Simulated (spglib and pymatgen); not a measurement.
Space group I4/mmm (No. 139); a = 8.7254 Å, b = 8.7254 Å, c = 5.0760 Å, α = 90.00°, β = 90.00°, γ = 90.00°

```tsv
atom	site	symmetry	x	y	z
Ho	2a	4/mmm	0.0000	0.0000	0.0000
Al	8i	m2m.	0.0000	0.3483	0.0000
Al	8j	m2m.	0.0000	0.2187	0.5000
Cu	8f	..2/m	0.2500	0.2500	0.2500
```

Task: Which lines does a powder of this crystal give with Fe Kα radiation (λ = 1.93735 Å)?

Result: Simulated powder pattern, Fe Kα, λ = 1.93735 Å (kinematic, ideal powder, no thermal factors, no anomalous dispersion; the 30 strongest lines at most, above 1 %, up to 2θ = 90°):

| 2θ (°) | d (Å) | I/Imax (%) | hkl |
|---|---|---|---|
| 18.07 | 6.170 | 43 | (110) |
| 25.51 | 4.388 | 40 | (101) |
| 25.66 | 4.363 | 8.0 | (200) |
| 36.49 | 3.094 | 55 | (211) |
| 36.60 | 3.085 | 54 | (220) |
| 41.11 | 2.759 | 23 | (310) |
| 44.87 | 2.538 | 1.8 | (002) |
| 45.14 | 2.524 | 40 | (301) |
| 48.75 | 2.347 | 8.1 | (112) |
| 52.41 | 2.194 | 100 | (202) |
| 52.65 | 2.184 | 66 | (321) |
| 52.73 | 2.181 | 63 | (400) |
| 56.20 | 2.057 | 7.7 | (330) |
| 59.24 | 1.960 | 18 | (222) |
| 59.54 | 1.951 | 9.6 | (420) |
| 62.47 | 1.868 | 15 | (312) |
| 68.95 | 1.711 | 6.9 | (510) |
| 71.35 | 1.661 | 2.8 | (103) |
| 71.89 | 1.650 | 12 | (431)+(501) |
| 74.64 | 1.598 | 7.0 | (332) |
| 77.22 | 1.552 | 7.2 | (213) |
| 77.55 | 1.547 | 38 | (422) |
| 77.74 | 1.544 | 6.5 | (521) |
| 77.81 | 1.542 | 13 | (440) |
| 80.68 | 1.496 | 6.9 | (530) |
| 82.96 | 1.463 | 7.6 | (303) |
| 86.11 | 1.419 | 8.1 | (512) |
| 88.62 | 1.387 | 17 | (323) |
| 89.13 | 1.380 | 7.9 | (611) |
| 89.20 | 1.380 | 16 | (620) |

The structure is the DFT-relaxed one (GGA, GGA+U or r2SCAN) of Materials Project entry mp-1104954. Analysis: spglib and pymatgen, 0.01 Å.
